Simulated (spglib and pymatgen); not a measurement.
Simulated powder pattern, Cu Kα, λ = 1.54184 Å (kinematic, ideal powder, no thermal factors, no anomalous dispersion; the 14 strongest lines at most, above 1 %, up to 2θ = 90°):

| 2θ (°) | I/Imax (%) |
|---|---|
| 8.63 | 58 |
| 24.33 | 29 |
| 26.05 | 12 |
| 27.54 | 100 |
| 31.28 | 77 |
| 31.34 | 35 |
| 32.88 | 26 |
| 43.33 | 14 |
| 43.74 | 15 |
| 46.06 | 32 |
| 49.98 | 15 |
| 53.25 | 15 |
| 53.49 | 15 |
| 55.75 | 15 |

**Question.** Pick the candidate that matches the pattern.
(A) Nd4PClO8, Pmn2₁ (No. 31), a = 13.1044 Å, b = 5.8702 Å, c = 5.8424 Å, α = β = γ = 90.00°
(B) Nd5Te2Cl3O10, C2/m (No. 12), a = 12.8155 Å, b = 5.7083 Å, c = 10.2441 Å, α = γ = 90.00°, β = 90.35°
(C) Nb2Te4Cl10O, P-1 (No. 2), a = 6.8636 Å, b = 8.7168 Å, c = 9.2361 Å, α = 80.80°, β = 88.93°, γ = 74.76°
(D) NdCrTeO6, P-31c (No. 163), a = b = 5.2344 Å, c = 10.2375 Å, α = β = 90.00°, γ = 120.00°

**Answer.** B, Nd5Te2Cl3O10, C2/m (No. 12), a = 12.8155 Å, b = 5.7083 Å, c = 10.2441 Å, α = γ = 90.00°, β = 90.35°

Other candidates: Nd4PClO8, DFT-relaxed, Materials Project mp-1194344; NdCrTeO6, DFT-relaxed, Materials Project mp-1189585; Nb2Te4Cl10O, DFT-relaxed, Materials Project mp-555641.

Coordinates from mp-560170 of the Materials Project (computed, not measured). (spglib and pymatgen; tolerance 0.01 Å.)
